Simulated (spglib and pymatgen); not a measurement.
```
CELL_PARAMETERS angstrom
      0.00000     3.77116     3.77116
      3.77116     0.00000     3.77116
      3.77116     3.77116     0.00000
ATOMIC_POSITIONS crystal
  Ca 0.75000 0.75000 0.75000
  Ca 0.50000 0.50000 0.50000
  Ir 0.12500 0.12500 0.12500
  Ir 0.62500 0.12500 0.12500
  Ir 0.12500 0.12500 0.62500
  Ir 0.12500 0.62500 0.12500
```

Question: Write the same structure as an XYZ file.

Answer: 
```xyz
6
Lattice="0.0000 3.7712 3.7712 3.7712 0.0000 3.7712 3.7712 3.7712 0.0000" Properties=species:S:1:pos:R:3 pbc="T T T"
Ca     5.6567     5.6567     5.6567
Ca     3.7712     3.7712     3.7712
Ir     0.9428     0.9428     0.9428
Ir     0.9428     2.8284     2.8284
Ir     2.8284     2.8284     0.9428
Ir     2.8284     0.9428     2.8284
```

Structure: Materials Project mp-570436, relaxed with DFT. Analysis: spglib and pymatgen, 0.01 Å.
